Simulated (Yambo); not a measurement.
Yambo run on PbS (space group R3m, No. 160). The wavefunctions come from this Quantum ESPRESSO step (PBE, PseudoDojo stringent norm-conserving files, scalar-relativistic):

```
&CONTROL
  calculation = 'nscf'
  pseudo_dir = './pseudo'
  outdir = './out'
/
&SYSTEM
  ibrav = 0
  nat = 2
  ntyp = 2
  ecutwfc = 88.0
  ecutrho = 352.0
  occupations = 'fixed'
  force_symmorphic = .true.
  nbnd = 235
/
&ELECTRONS
  conv_thr = 2e-09
  diago_full_acc = .true.
  diago_thr_init = 1e-08
/
ATOMIC_SPECIES
S 32.0600 S.upf
Pb 207.2000 Pb.upf
CELL_PARAMETERS angstrom
  2.085258567374   1.203924594858   3.407245297000
 -2.085258567075   1.203924595377   3.407245297000
 -0.000000000300  -2.407849190234   3.407245297000
ATOMIC_POSITIONS crystal
S   0.524858424100   0.524858424100   0.524858424100
Pb   0.019534575900   0.019534575900   0.019534575900
K_POINTS automatic
4 4 4 0 0 0
```

Yambo input:

```
rim_cut
gw0
dyson
el_el_corr
HF_and_locXC
ppa
em1d
RandQpts= 1000000
RandGvec= 1 Ry
EXXRLvcs= 88 Ry
VXCRLvcs= 352 Ry
Chimod= "HARTREE"
% BndsRnXp
 5 | 233 |
%
NGsBlkXp= 15 Ry
% LongDrXp
 1.0 | 1.0 | 1.0 |
%
PPAPntXp= 27.2114 eV
% GbndRnge
 1 | 233 |
%
GTermKind= "BG"
DysSolver= "n"
ExtendOut
% QPkrange
 1 | 1 | 14 | 15 |
 3 | 3 | 14 | 15 |
 7 | 7 | 14 | 15 |
 12 | 12 | 14 | 15 |
%
```

k points by index: 1 = Γ, 3 = L, 7 = F, 12 = B.

The o-*.qp file then holds:

```
#    K-point    Band    Eo [eV]    E [eV]    E-Eo [eV]    Vxc [eV]    Vnlxc [eV]    Sc|Eo [eV]    Sc|E [eV]    dSc/dw|Eo [eV]    Re(Z)    Im(Z)
#
    1    14    -2.263428    -3.008975    -0.745547    -12.67876    -15.65237    2.000729    2.228067    -8.296181    0.766351    -0.001535
    1    15    5.216106    5.259271    0.043165    -12.03699    -7.065089    -4.917031    -4.928737    -7.387183    0.786488    0.455026E-3
    3    14    0.000000    -0.528330    -0.528330    -13.93419    -15.08976    0.482800    0.627235    -7.438143    0.785330    -0.001353
    3    15    0.323702    0.073622    -0.250079    -10.11559    -6.860722    -3.564624    -3.504949    -6.495674    0.807288    -0.001298
    7    14    -3.555858    -4.332327    -0.776469    -11.83814    -15.25044    2.395107    2.635824    -8.433846    0.763389    -0.002127
    7    15    3.757572    3.489525    -0.268046    -8.852446    -4.878367    -4.304883    -4.242125    -6.373957    0.810214    -0.001311
    12    14    -1.073561    -1.735615    -0.662055    -13.54444    -15.63560    1.237232    1.429105    -7.885209    0.775326    -0.001437
    12    15    2.174553    2.098171    -0.076382    -11.21070    -7.391348    -3.914190    -3.895736    -6.583258    0.805196    -0.001314
```
(The two width columns are left out.) Convergence of these settings isn't established.

Spin-orbit coupling is not included.

Geometry relaxed with PBEsol.

This is not the ordinary phase of the substance; no match was found in the copy of COD used, and its stability was not checked.
